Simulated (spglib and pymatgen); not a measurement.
Er₃(FeGe)₄ in Immm

```cif
data_Er6Fe8Ge8
_chemical_formula_sum 'Er6 Fe8 Ge8'
_space_group_name_H-M_alt 'Immm'
_space_group_IT_number 71
_space_group_name_Hall '-I 2 2'
_cell_length_a 4.17959
_cell_length_b 6.71284
_cell_length_c 13.49648
_cell_angle_alpha 90.000
_cell_angle_beta 90.000
_cell_angle_gamma 90.000
loop_
_space_group_symop_operation_xyz
  'x, y, z'
  '-x, -y, -z'
  '-x, -y, z'
  'x, y, -z'
  'x, -y, -z'
  '-x, y, z'
  '-x, y, -z'
  'x, -y, z'
  'x+1/2, y+1/2, z+1/2'
  '-x+1/2, -y+1/2, -z+1/2'
  '-x+1/2, -y+1/2, z+1/2'
  'x+1/2, y+1/2, -z+1/2'
  'x+1/2, -y+1/2, -z+1/2'
  '-x+1/2, y+1/2, z+1/2'
  '-x+1/2, y+1/2, -z+1/2'
  'x+1/2, -y+1/2, z+1/2'
loop_
_atom_site_label
_atom_site_type_symbol
_atom_site_symmetry_multiplicity
_atom_site_Wyckoff_symbol
_atom_site_fract_x
_atom_site_fract_y
_atom_site_fract_z
_atom_site_occupancy
Er1 Er 2 d 0.00000 0.50000 0.00000 1
Er2 Er 4 i 0.00000 0.00000 0.12885 1
Fe1 Fe 8 l 0.00000 0.18085 0.32548 1
Ge1 Ge 4 j 0.00000 0.50000 0.22077 1
Ge2 Ge 4 h 0.50000 0.19573 0.00000 1
```

Do the factor-group analysis of the Γ-point phonons.

Point group mmm, 11 atoms in the primitive cell, 33 modes. Γ = 5Ag + 2B1g + 3B2g + 5B3g + Au + 6B1u + 6B2u + 5B3u. Acoustic: B1u + B2u + B3u. IR active: 5B1u + 5B2u + 4B3u. Raman active: 5Ag + 2B1g + 3B2g + 5B3g. Silent: Au. (Labels as in phonopy's character tables, standard setting.)

The structure is the DFT-relaxed one (GGA, GGA+U or r2SCAN) of Materials Project entry mp-1103481. Analysis: spglib and pymatgen, 0.01 Å.
